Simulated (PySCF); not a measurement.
NiO2, SMILES [O]=[Ni]=[O], multiplicity 1. Atoms are numbered in the order given.

```xyz
3

Ni     0.0000     0.0000     0.0000
O      0.0000     0.0000    -1.5862
O      0.0000     0.0000     1.5862
```

Geometry optimised at B3LYP-D3(BJ)/def2-TZVP. The geometry has at least one imaginary mode, so it is a saddle point at that level. The multiplicity is an assumed one; other spin states were not compared.

Calculation: B3LYP/pcSseg-2 (PySCF).

GIAO shieldings, no solvent; atoms alike by connectivity are averaged. δ = σ(ref) − σ: ¹⁷O against H2O (σ = 325.5 ppm), references at their B3LYP-D3(BJ)/def2-TZVP geometries, non-relativistic.

Computed chemical shifts:
```tsv
nucleus	atoms	count	δ (ppm)
¹⁷O	O2, O3	2	281.8
```
